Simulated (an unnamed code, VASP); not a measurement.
# C (Diamond) in two plane-wave programs

One calculation is typed for both programs; each brings its own data sets and cutoff. How far apart do they land? The cell comes out of the VASP series on this material, whose earlier steps may have relaxed, scaled or displaced it; both programs get it as it stands.

Program: the unnamed code. Level of theory: plane waves, with VASP 6.6.1 beside it; relaxation of cell and atoms at LDA. Results are calculated unless marked as measured.

## Step 1: The structure

It takes space group Fd-3m (No. 227, cubic). Conventional cell: a = 3.536 Å, b = 3.536 Å, c = 3.536 Å, α = 90.00°, β = 90.00°, γ = 90.00°. Nearest to C lie 4 C at 1.53 Å.

Coordinates:

```cif
data_structure
_symmetry_space_group_name_H-M 'Fd-3m:1'
_symmetry_Int_Tables_number 227
_cell_length_a 3.5356
_cell_length_b 3.5356
_cell_length_c 3.5356
_cell_angle_alpha 90.000
_cell_angle_beta 90.000
_cell_angle_gamma 90.000
_cell_volume 44.20
loop_
_atom_site_label
_atom_site_type_symbol
_atom_site_symmetry_multiplicity
_atom_site_Wyckoff_symbol
_atom_site_fract_x
_atom_site_fract_y
_atom_site_fract_z
_atom_site_occupancy
C1 C 8 a 0.25000 0.25000 0.25000 1
```

## Step 2: unnamed code: relaxation of cell and atoms, LDA

The unnamed code runs on its default PAW (the set named soft_2) files.

The relaxed volume is the usual yardstick between codes: its relative difference is about their pressure difference at one cell divided by the bulk modulus.

input.yaml

```yaml
crystal:
  lattice:
    - [0.0, 1.767786326, 1.767786326]
    - [1.767786326, 0.0, 1.767786326]
    - [1.767786326, 1.767786326, 0.0]
  atoms:
    - { symbol: C, position: [0.75, 0.75, 0.75] }
    - { symbol: C, position: [0.5, 0.5, 0.5] }
hamiltonian:
  xc: lda
  pseudopotentials: { kind: paw }
kpoints:
  mp_grid: { grid: [14, 14, 14] }
scf:
  occupations: { method: gaussian, width: 0.03 }
relax:
  f_tol: 0.01
  max_steps: 60
  cell: { stress_tol: 0.05 }
output:
  forces: true
  stress: true
  write_density: true
  write_potential: true
  elf: true
  volumetric_format: npy
```

Launch:

```
$ dft run input.yaml --threads 4 --pin off --max-ram 9216MiB --backend cpu --events-out ev --progress --plain --runs-dir out
```

Numbers of over 12 decimals in the logs are rounded to 6 here.

Log:

```text
Engine: dft, x86_64-unknown-linux-gnu
Pseudopotentials: kind: paw
Pseudopotential: C, paw, valence charge 4, recommended cutoff 420 eV (normal), C.paw
Functional definition: SPW92
  exchange = slater_x
  correlation = pw_c
Crystal: 2 atoms, lattice volume = 11.049 Å³
Basis set: ecut = 420 eV, 181 PW (Γ)
Bands: 8, of which v1, the nominal top of the filled ones, is band 4 counted from 1 (3 counted from 0)
Symmetry: 48 space group operations
Space group: Fd-3m (ITA 227), of the structure as read, at distance tolerance 2.2e-5 Å
k-points: 104 of 2744
Non-local potential: C, projectors of the file, l = 0: 2, l = 1: 2, l = 2: 1
PAW form: soft (Blöchl's): semilocal exchange-correlation on the pseudo side does not see the compensation charge
PAW frozen core: C, regenerated for the run's functional, and the local potential with it (the file was generated under x = pbe(κ = 0.804, μ = 0.219515), c = pbe(β = 0.066725))
PAW one-centre angular grid: C, 110 points (default); XC on 64 Gauss nodes
Initial density: superposition of atomic densities (neutral atoms: chi_scale 0, normalization atom), corrected by the library's trained network
Initial wavefunctions: pseudopotential atomic-orbital guess
Functional: x = slater, c = lda
SCF iter   1: F=—  HF=-485.985705 eV  |F-HF|=—  |Δ(HF+E_count)|=         —  Δρ=7.46e-3  dr2=2.27e-3  ethr=1.77e-3  ⟨swp⟩=4.8  Hψ=5380  notcnv=0
preconditioner: auto → none  [insulator: Δε(μ)=4.153 eV  Ē_g=19.869 eV  σ=0.030 eV  W_gap=1.00  n_scr=0 (ndim 8)  ℏωp=31.6 eV  f_vac=0.000  D(μ)=0.00/eV (n_scr^D=0)  ε∞_Penn≈3.5]
SCF iter   2: F=—  HF=-485.985195 eV  |F-HF|=—  |Δ(HF+E_count)|=   5.10e-4  Δρ=3.51e-3  dr2=4.94e-4  ethr=2.83e-5  ⟨swp⟩=1.0  Hψ=1664  notcnv=0
SCF iter   3: F=—  HF=-485.985062 eV  |F-HF|=—  |Δ(HF+E_count)|=   1.33e-4  Δρ=9.62e-5  dr2=7.95e-7  ethr=6.17e-6  ⟨swp⟩=1.0  Hψ=832  notcnv=0
SCF iter   4: F=—  HF=-485.985062 eV  |F-HF|=—  |Δ(HF+E_count)|=   4.50e-7  Δρ=3.22e-5  dr2=6.84e-8  ethr=9.94e-9  ⟨swp⟩=2.8  Hψ=1224  notcnv=0
iter 5 did not close the SCF: its close was put off for the readings that it lacked (scf_convergence_deferred on its scf_iter line)
SCF iter   5: F=-485.985062 eV  HF=-485.985062 eV  |F-HF|=3.79e-9  |Δ(HF+E_count)|=   1.06e-8  Δρ=8.27e-6  dr2=6.37e-9  ethr=8.55e-10  ⟨swp⟩=2.0  Hψ=1246  notcnv=0
SCF iter   6: F=-485.985062 eV  HF=-485.985062 eV  |F-HF|=1.93e-12  |Δ(HF+E_count)|=   2.75e-9  Δρ=8.32e-7  dr2=1.51e-11  ethr=7.97e-11  ⟨swp⟩=4.2  Hψ=3721  notcnv=0
SCF 1 converged in 6 iterations: F = -485.985062 eV  dr2 = 1.51e-11
  greatest PAW one-centre occupation: 0.640 electrons in one spin orbital (limit 2), on the C atom at site 1 (counted from 0), in its partial waves of l = 0
relax step   1: F+E_penalty+E_count = -485.98506239 eV  Δ(F+E_penalty+E_count) = +0.000e0 eV  max|allowed force component| = 4.626e-17 eV/Å  Δτ_max = 0.0000 Å  P = -1.518 GPa  Ω = 11.049 Å³  (6 SCF iters, accepted)
[...]
relax step   2: F+E_penalty+E_count = -485.98538256 eV  Δ(F+E_penalty+E_count) = -3.202e-4 eV  max|allowed force component| = 5.551e-17 eV/Å  Δτ_max = 0.0000 Å  P = -0.584 GPa  Ω = 11.027 Å³  energy of the carried Pulay correction = +1.780e-4 eV  (6 SCF iters, dr2 threshold 2.00e-7 eV, accepted)
[...]
relax step   3: F+E_penalty+E_count = -485.98551799 eV  Δ(F+E_penalty+E_count) = -1.354e-4 eV  max|allowed force component| = 3.816e-17 eV/Å  Δτ_max = 0.0000 Å  P = +0.002 GPa  Ω = 11.014 Å³  energy of the carried Pulay correction = +2.889e-4 eV  (7 SCF iters, dr2 threshold 2.00e-7 eV, accepted)
[...]
relax step   4: F+E_penalty+E_count = -485.98526587 eV  Δ(F+E_penalty+E_count) = +2.521e-4 eV  max|allowed force component| = 1.110e-16 eV/Å  Δτ_max = 0.0000 Å  P = -0.035 GPa  Ω = 11.014 Å³  stress off target by 3.49e-2 GPa  SCF on the basis re-selected at this cell (its energy is not comparable with the rows above)  (7 SCF iters)
basis re-selected at this cell: Δ(F+E_penalty+E_count) = +2.521e-4 eV, ΔP = -0.037 GPa vs the last step (what re-selecting the basis moved, of the pressure what is left beyond the Pulay correction that the steps carried, after the strain that the cell walked since its last selection, with what the two solves' SCF thresholds leave and, on support functions, any second-order correction that the steps lacked; it is no m [...]
SCF converged after 7 iterations
Free energy (F): -485.985266 eV
Harris-Foulkes:  -485.985266 eV  (|F-HF|=5.68e-14)
Internal energy: -485.985266 eV  (E = F + TS)
E sigma→0 (E₀):  -485.985266 eV
Fermi energy:    15.687328 eV
--- Per-component energies (eV) ---
  E_band       = 36.055468
  E_kinetic    = 186.498526
  E_local      = -122.225286  (includes V_loc(G=0)·N_el)
  E_nonlocal   = 55.776088
  E_hartree    = 26.160181
  E_xc         = -97.210174
  E_vxc        = -121.031211  (∫ρ·V_xc dr)
  E_paw        = -183.708426  (= ΣΔE_a)
  E_vpaw       = -15.283028  (= ΣTr[D̂ρ^β])
  E_aug_tail   = 0.000017  (compensation charges beyond the density's cutoff)
  E_ewald      = -351.401857
  E_core_change = 0.125665  (= ΣΔE_core)
  E_smearing   = -0.000000  (= −TS)
  E_closure    = 0.000000  (closes the sum)
  Σ components = -485.985266   (vs F -485.985266, Δ=0.00e0)
--- Forces (eV/Å), atoms counted from 1 ---
  atom   1  C      0.00000000     0.00000000     0.00000000
  atom   2  C     -0.00000000    -0.00000000    -0.00000000
  max |Σ_I F_I| component: 4.39e-17 eV/Å
--- Stress (GPa, compression-positive) ---
       -0.034891      -0.000000      -0.000000
       -0.000000      -0.034891      -0.000000
       -0.000000      -0.000000      -0.034891
  P = ⅓ Tr σ = -0.0349 GPa (-0.349 kbar)
--- Band table (eV; the first three rows and the last of 104) ---
  k-point 0: bands = ["-8.1264", "13.6017", "13.6017", "13.6017", "19.2250", "19.2250", "19.2250", "27.7732"]
  k-point 1: bands = ["-7.9825", "12.6510", "13.3489", "13.3489", "19.5497", "19.5497", "19.8069", "27.8542"]
  k-point 2: bands = ["-7.5519", "10.5808", "12.7633", "12.7633", "20.3117", "20.3117", "20.8432", "28.0886"]
  k-point 103: bands = ["1.5892", "1.5892", "5.0914", "5.0914", "23.4858", "23.4858", "26.9545", "26.9545"]
--- Relaxed structure (3 steps of the walk, 3 accepted, 1 SCFs on fresh bases) ---
  F+E_penalty+E_count = -485.98526587 eV   max|allowed force component| = 1.110e-16 eV/Å   (the final SCF, on the basis selected at the relaxed cell)
  cell:  # Å, volume = 11.0138 Å³
    - [0, 1.765909, 1.765909]
    - [1.765909, 0, 1.765909]
    - [1.765909, 1.765909, 0]
  atoms:
    - { symbol: C, position: [0.75, 0.75, 0.75] }
    - { symbol: C, position: [0.5, 0.5, 0.5] }
```

The job ended after 0.6 s (4 threads of Intel Xeon 6975P-C (Granite Rapids), shared host; peak memory 0.32 GiB; 1.6 s of CPU time).

## Step 3: VASP: relaxation of cell and atoms, LDA

The same cell, functional (in two slightly different forms), mesh and smearing now go to VASP, with its own data sets and cutoff.

Lines of VASP's logs that name or quote its potential files are left out.

INCAR

```
SYSTEM = C
PREC = Accurate
ENCUT = 520
EDIFF = 1E-07
NELM = 100
ISMEAR = 0
SIGMA = 0.03
LREAL = .FALSE.
ALGO = Normal
GGA = CA
NBANDS = 10
LORBIT = 11
LWAVE = .FALSE.
LCHARG = .FALSE.
KPAR = 8
IBRION = 2
NSW = 50
ISIF = 3
EDIFFG = -0.002
```

POSCAR

```
C
1.0
    0.0000000000      1.7677863260      1.7677863260
    1.7677863260      0.0000000000      1.7677863260
    1.7677863260      1.7677863260      0.0000000000
C
2
Direct
    0.7500000000      0.7500000000      0.7500000000
    0.5000000000      0.5000000000      0.5000000000
```

KPOINTS

```
Automatic mesh
0
Gamma
14 14 14
0 0 0
```

The projector-augmented-wave data sets are C (LDA family, release 64).

Launch:

```
$ mpirun -np 8 vasp_std
```

Log:

```text
[banner, memory and clock lines left out]
running    8 mpi-ranks, on    1 nodes
 distrk:  each k-point on    1 cores,    8 groups
 distr:  one band on    1 cores,    1 groups

 POSCAR found type information on POSCAR C
 POSCAR found :  1 types and       2 ions
|                                                                             |
|           W    W    AA    RRRRR   N    N  II  N    N   GGGG   !!!           |
|           W    W   A  A   R    R  NN   N  II  NN   N  G    G  !!!           |
|           W    W  A    A  R    R  N N  N  II  N N  N  G       !!!           |
|           W WW W  AAAAAA  RRRRR   N  N N  II  N  N N  G  GGG   !            |
|           WW  WW  A    A  R   R   N   NN  II  N   NN  G    G                |
|           W    W  A    A  R    R  N    N  II  N    N   GGGG   !!!           |
|                                                                             |
|     For optimal performance we recommend to set                             |
|       NCORE = 2 up to number-of-cores-per-socket                            |
|     NCORE specifies how many cores store one orbital (NPAR=cpu/NCORE).      |
|     This setting can greatly improve the performance of VASP for DFT.       |
|     The default, NCORE=1 might be grossly inefficient on modern             |
|     multi-core architectures or massively parallel machines. Do your        |
|     Unfortunately you need to use the default for GW and RPA                |
|     calculations (for HF NCORE is supported but not extensively tested      |
|     yet).                                                                   |
|                                                                             |

 LDA part: xc-table for (Slater(with rela. corr.)+CA(PZ))
 , standard interpolation
 POSCAR, INCAR and KPOINTS ok, starting setup
 FFT: planning ... GRIDC
 FFT: planning ... GRID_SOFT
 FFT: planning ... GRID
 WAVECAR not read
 entering main loop
       N       E                     dE             d eps       ncg     rms          rms(c)
DAV:   1    -0.289456672219E+01   -0.28946E+01   -0.47877E+03  2240   0.764E+02
DAV:   2    -0.208092163024E+02   -0.17915E+02   -0.17530E+02  2752   0.126E+02
DAV:   3    -0.211059554312E+02   -0.29674E+00   -0.29582E+00  2434   0.130E+01
DAV:   4    -0.211066067382E+02   -0.65131E-03   -0.65128E-03  2290   0.690E-01
DAV:   5    -0.211066076062E+02   -0.86804E-06   -0.86804E-06  2358   0.241E-02    0.589E+00
DAV:   6    -0.204678889842E+02    0.63872E+00   -0.36671E-01  2170   0.448E+00    0.342E+00
DAV:   7    -0.202456834827E+02    0.22221E+00   -0.43023E-01  2246   0.486E+00    0.757E-01
DAV:   8    -0.202455008293E+02    0.18265E-03   -0.89297E-03  2220   0.851E-01    0.263E-02
DAV:   9    -0.202454890695E+02    0.11760E-04   -0.32943E-05  2360   0.482E-02    0.195E-02
DAV:  10    -0.202454904958E+02   -0.14262E-05   -0.17240E-06  2288   0.118E-02    0.450E-03
DAV:  11    -0.202454904398E+02    0.56009E-07   -0.55493E-08  1634   0.197E-03
   1 F= -.20245490E+02 E0= -.20245490E+02  d E =-.202455E+02
 curvature:   0.00 expect dE= 0.000E+00 dE for cont linesearch  0.000E+00
 trial: gam= 0.00000 g(F)=  0.642E-48 g(S)=  0.287E-05 ort = 0.000E+00 (trialstep = 0.100E+01)
 search vector abs. value=  0.287E-05
 bond charge predicted
       N       E                     dE             d eps       ncg     rms          rms(c)
DAV:   1    -0.202454910858E+02   -0.58998E-06   -0.57531E-05  2224   0.662E-02    0.678E-03
DAV:   2    -0.202454903920E+02    0.69374E-06   -0.78633E-07  2234   0.751E-03    0.374E-03
DAV:   3    -0.202454900691E+02    0.32296E-06   -0.49814E-07  2218   0.511E-03    0.484E-04
DAV:   4    -0.202454900642E+02    0.48495E-08   -0.64856E-09  1060   0.785E-04
   2 F= -.20245490E+02 E0= -.20245490E+02  d E =0.375557E-06
 trial-energy change:    0.000000  1 .order    0.000000   -0.000003    0.000004
 step:   0.4341(harm=  0.4341)  dis= 0.00000  next Energy=   -20.245491 (dE=-0.624E-06)
 bond charge predicted
       N       E                     dE             d eps       ncg     rms          rms(c)
DAV:   1    -0.202454914114E+02   -0.13424E-05   -0.18159E-05  2230   0.371E-02    0.386E-03
DAV:   2    -0.202454911540E+02    0.25742E-06   -0.24779E-07  2156   0.422E-03    0.214E-03
DAV:   3    -0.202454910827E+02    0.71311E-07   -0.15759E-07  1828   0.288E-03
   3 F= -.20245491E+02 E0= -.20245491E+02  d E =-.642948E-06
 curvature:  -0.22 expect dE=-0.188E-09 dE for cont linesearch -0.188E-09
 trial: gam=-0.01706 g(F)=  0.580E-47 g(S)=  0.866E-09 ort = 0.499E-07 (trialstep = 0.887E+00)
 search vector abs. value=  0.100E-09
 reached required accuracy - stopping structural energy minimisation
```

Hardware: 8 MPI ranks of Intel Xeon 6975P-C (Granite Rapids), shared host.

OUTCAR, selected parts (step 3):

```text
ion  position               nearest neighbor table
   1  0.750  0.750  0.750-   2 1.53   2 1.53   2 1.53   2 1.53
   2  0.500  0.500  0.500-   1 1.53   1 1.53   1 1.53   1 1.53

  LATTYP: Found a face centered cubic cell.
 ALAT       =     3.5355726520

 Subroutine GETGRP returns: Found 48 space group operations
 (whereof 24 operations were pure point group operations)

The static configuration has the point symmetry T_d .
 The point group associated with its full space group is O_h .

 Found    104 irreducible k-points:

   k-points           NKPTS =    104   k-points in BZ     NKDIM =    104   number of bands    NBANDS=     10

   dimension x,y,z NGX =    20 NGY =   20 NGZ =   20
   dimension x,y,z NGXF=    40 NGYF=   40 NGZF=   40

   ENCUT  =  520.0 eV  38.22 Ry    6.18 a.u.   4.65  4.65  4.65*2*pi/ulx,y,z

   NELECT =       8.0000    total number of electrons

 k-points in reciprocal lattice and weights: Automatic mesh
   0.00000000  0.00000000  0.00000000       0.000
   0.07142857  0.00000000  0.00000000       0.003
   0.14285714  0.00000000  0.00000000       0.003
   0.21428571  0.00000000  0.00000000       0.003
   0.28571429  0.00000000  0.00000000       0.003
   0.35714286  0.00000000  0.00000000       0.003
   0.42857143  0.00000000  0.00000000       0.003
   0.50000000  0.00000000  0.00000000       0.001
   0.07142857  0.07142857  0.00000000       0.002
[...]
-0.28571429  0.42857143  0.21428571       0.009
  -0.28571429  0.50000000  0.21428571       0.004

 average (electrostatic) potential at core
       1 -49.1194       2 -49.1194

 E-fermi :  10.2534

 k-point     1 :       0.0000    0.0000    0.0000
  band No.  band energies     occupation
      1     -11.5602      2.00000
      2      10.1099      2.00000
      3      10.1099      2.00000
      4      10.1099      2.00000
      5      15.7260      0.00000
      6      15.7260      0.00000
      7      15.7260      0.00000
      8      24.2682      0.00000
      9      29.4596      0.00000
    ...

 k-point     2 :       0.0714    0.0000    0.0000
  band No.  band energies     occupation
      1     -11.4164      2.00000
      2       9.1672      2.00000
      3       9.8602      2.00000
      4       9.8602      2.00000
      5      16.0521      0.00000
      6      16.0521      0.00000
      7      16.3081      0.00000
      8      24.3505      0.00000
      9      29.6938      0.00000
    ...

 k-point     3 :       0.1429    0.0000    0.0000
  band No.  band energies     occupation
      1     -10.9863      2.00000
      2       7.1047      2.00000
      3       9.2808      2.00000
      4       9.2808      2.00000
      5      16.8131      0.00000
      6      16.8131      0.00000
      7      17.3413      0.00000
      8      24.5865      0.00000
      9      30.2379      0.00000
    ...

  Total        0.0001094      0.0001094      0.0001094      0.0000000     -0.0000000      0.0000000
  in kB        0.0158617      0.0158617      0.0158617      0.0000000     -0.0000000      0.0000000
  external PRESSURE =       0.0158617 kB  Pullay stress =       0.0000000 kB

  energy-cutoff  :      520.00
  volume of cell :       11.05
      direct lattice vectors                 reciprocal lattice vectors
     0.000000000  1.767902969  1.767902969    -0.282820952  0.282820952  0.282820952
     1.767902969 -0.000000000  1.767902969     0.282820952 -0.282820952  0.282820952
     1.767902969  1.767902969  0.000000000     0.282820952  0.282820952 -0.282820952

 POSITION                                       TOTAL-FORCE (eV/Angst)
 -----------------------------------------------------------------------------------
      2.65185      2.65185      2.65185        -0.000000     -0.000000     -0.000000
      1.76790      1.76790      1.76790         0.000000      0.000000      0.000000
 -----------------------------------------------------------------------------------
    total drift:                                0.000000     -0.000000      0.000000

  FREE ENERGIE OF THE ION-ELECTRON SYSTEM (eV)
  ---------------------------------------------------
  free  energy   TOTEN  =       -20.2454910827 eV

  energy  without entropy=      -20.2454910827  energy(sigma->0) =      -20.24549108

 reached required accuracy - stopping structural energy minimisation

 total charge
# of ion       s       p       d       tot
------------------------------------------
    1        0.823   1.781   0.000   2.604
    2        0.823   1.781   0.000   2.604
--------------------------------------------------
tot          1.646   3.561   0.000   5.208

[... 3 further parts left out ...]
```

## Step 4: Comparison

Known differences besides the PAW data sets themselves: the two LDA forms differ slightly; both relaxations stop at a tolerance, which leaves soft axes loose, and VASP keeps its plane-wave basis; the cutoff is 420 eV in the unnamed code and 520 eV in VASP; the unnamed code makes its cores anew for this functional, VASP keeps those of its LDA data sets; the unnamed code adds a Pulay correction to the stress that steers its cell, VASP none. Total energies have different zeros and are not compared.

The two programs side by side:

```csv
quantity,unnamed code,VASP,difference
volume (Å³),11.01,11.05,-0.34 %
"edge a after relaxation, in the typed setting (Å)",2.497,2.500,-0.11 %
```

The walks stopped with -0.03 GPa left in the unnamed code and 0.00 GPa in VASP; each walk ends within a tolerance, so the volume difference is uncertain by about these residues over the bulk modulus, most in soft cells.

## Step 5: Results

| Property | Result |
| --- | --- |
| difference in volume (relaxation of cell and atoms, LDA) | -0.34 % |

**Reading.** The difference in volume is -0.34 % (relaxation of cell and atoms, LDA), within the 1.2 % picked in this series as the mark of a large difference, as far as the stopping tolerances let one tell. How closely two codes agree says nothing of how well the functional describes the real material.

[Lines on the potential files, build, host, timing and source positions are cut from VASP's logs without a mark.]

[Logs are printed without paths, hosts, clocks, repeated set-up lines and the standing remarks that a program may print on its own settings, such as how far it seeks lower states.]

[Hosts, paths, dates, database ids (printed as entryN), source tags and the programs' standing remarks are cut or masked in the printed files.]
